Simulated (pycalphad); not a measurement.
# Freezing of Ti-Fe alloys with rising Fe

All values are pycalphad results on the COST 507 light-alloy database (1999) (1 atm), not direct measurements. These are 1990s assessments: newer ones move some temperatures and phases. Amounts are mole fractions of atoms.

Scheil-Gulliver runs (no diffusion in the solid, steps of 4 K) beside full equilibrium.

```json
[
 {"alloy": "Ti-7.251Fe (wt.%)", "liquidus (K)": "1827", "Scheil, half solid (K)": "1755", "Scheil, 80 % solid (K)": "1613", "Scheil, invariant end (K)": "1349", "liquid left at that end": "0.03", "equilibrium solidus (K)": "1670"},
 {"alloy": "Ti-14.34Fe (wt.%)", "liquidus (K)": "1693", "Scheil, half solid (K)": "1574", "Scheil, 80 % solid (K)": "1421", "Scheil, invariant end (K)": "1349", "liquid left at that end": "0.11", "equilibrium solidus (K)": "1512"},
 {"alloy": "Ti-28.11Fe (wt.%)", "liquidus (K)": "1416", "Scheil, half solid (K)": "at the invariant end", "Scheil, 80 % solid (K)": "at the invariant end", "Scheil, invariant end (K)": "1349", "liquid left at that end": "0.56", "equilibrium solidus (K)": "1349"}
]
```
